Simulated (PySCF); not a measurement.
Gas-phase reaction: GeH₄ + 4 CH₂Cl₂ = Ge(CH₃)₄ + 4 Cl₂

Method: PySCF energies (xtb for GFN2) plus ideal-gas RRHO corrections (1 bar). † marks an energy on the PBE0/def2-TZVP geometry and frequencies; other levels use their own. MP2 and CCSD(T) freeze the core. 6-31G* has spherical d functions here. All species are closed-shell singlets. Ge: all electrons, no relativistic terms. MP2 isn't extrapolated to the basis-set limit; its ΔH°(298 K) is 271.3 kJ in def2-SVP and 213.4 kJ in def2-TZVPP. CCSD(T) isn't extrapolated to the basis-set limit. The harmonic model lacks anharmonicity and excited electronic states, which grow with temperature; levels with a mode under 35 cm⁻¹ are left out. Internal rotation in Ge(CH₃)₄ is treated as a harmonic vibration of one conformer, which makes the entropy rough.

ΔH° and ΔS° at 298 K: BLYP/def2-TZVP† 169 kJ, -28 J/K; CCSD(T)/def2-SVP† 245 kJ, -28 J/K; GFN2-xTB 114 kJ, -21 J/K; HF/6-31G* 330 kJ, -30 J/K; MP2/def2-TZVPP† 213 kJ, -28 J/K; PBE/def2-SVP 229 kJ, -25 J/K.

Problem. With the heat capacities included, give log10 K (1 bar) at 600, 800, 1400, 1600, 2000 K from BLYP/def2-TZVP†, CCSD(T)/def2-SVP†, GFN2-xTB, HF/6-31G*, MP2/def2-TZVPP†, PBE/def2-SVP.

Solution. 
```
T (K)  BLYP/def2-TZVP†  CCSD(T)/def2-SVP†  GFN2-xTB  HF/6-31G*  MP2/def2-TZVPP†  PBE/def2-SVP
-----  ---------------  -----------------  --------  ---------  ---------------  ------------
600              -15.9              -22.5     -10.8      -30.0            -19.7         -20.9
800              -12.0              -16.9      -8.2      -22.5            -14.9         -15.7
1400              -6.8               -9.6      -4.7      -12.8             -8.5          -8.9
1600              -5.9               -8.4      -4.1      -11.2             -7.4          -7.7
2000              -4.7               -6.6      -3.3       -8.8             -5.8          -6.1
```
